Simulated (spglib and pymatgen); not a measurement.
Space group P6₃/mmc (No. 194); a = 3.087 Å, b = 3.087 Å, c = 12.916 Å, α = 90.00°, β = 90.00°, γ = 120.00°

| atom | site | symmetry | x | y | z |
|---|---|---|---|---|---|
| Ti | 4f | 3m. | 0.3333 | 0.6667 | 0.0893 |
| Ge | 2d | -6m2 | 0.6667 | 0.3333 | 0.2500 |
| C | 2a | -3m. | 0.0000 | 0.0000 | 0.0000 |

Decompose the zone-centre vibrations into irreducible representations and say which are IR or Raman active.

Point group 6/mmm, 8 atoms in the primitive cell, 24 modes. Γ = A1g + 2B1g + E1g + 2E2g + 3A2u + 2B2u + 3E1u + 2E2u. Acoustic: A2u + E1u. IR active: 2A2u + 2E1u. Raman active: A1g + E1g + 2E2g. Silent: 2B1g + 2B2u + 2E2u. (Labels as in phonopy's character tables, standard setting.)

Coordinates from mp-9958 of the Materials Project (computed, not measured). Analysis: spglib and pymatgen, 0.01 Å.
